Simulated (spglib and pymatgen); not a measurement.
## VH in Fm-3m

Space group Fm-3m (No. 225); a = 3.9275 Å, b = 3.9275 Å, c = 3.9275 Å, α = 90.00°, β = 90.00°, γ = 90.00°

```json
[
 {"atom": "V", "site": "4a", "symmetry": "m-3m", "x": "0.0000", "y": "0.0000", "z": "0.0000"},
 {"atom": "H", "site": "4b", "symmetry": "m-3m", "x": "0.5000", "y": "0.5000", "z": "0.5000"}
]
```

All V atoms are moved by 0.15 Å along [110], the rest is kept.

### Question
What space group results, and how do the sites split?

### Answer
Orthorhombic, point group mm2 (order 4, from 48), Pearson symbol oI4. (No energy is implied.) Sites in one of the equivalent settings:

Space group Imm2 (No. 44); a = 2.777 Å, b = 3.928 Å, c = 2.777 Å, α = 90.00°, β = 90.00°, γ = 90.00°

| atom | site | symmetry | x | y | z |
|---|---|---|---|---|---|
| V | 2a | mm2 | 0.0000 | 0.0000 | 0.0540 |
| H | 2b | mm2 | 0.0000 | 0.5000 | 0.0000 |

The structure is the DFT-relaxed one (GGA, GGA+U or r2SCAN) of Materials Project entry mp-1002114. Worked out with spglib and pymatgen to 0.01 Å.
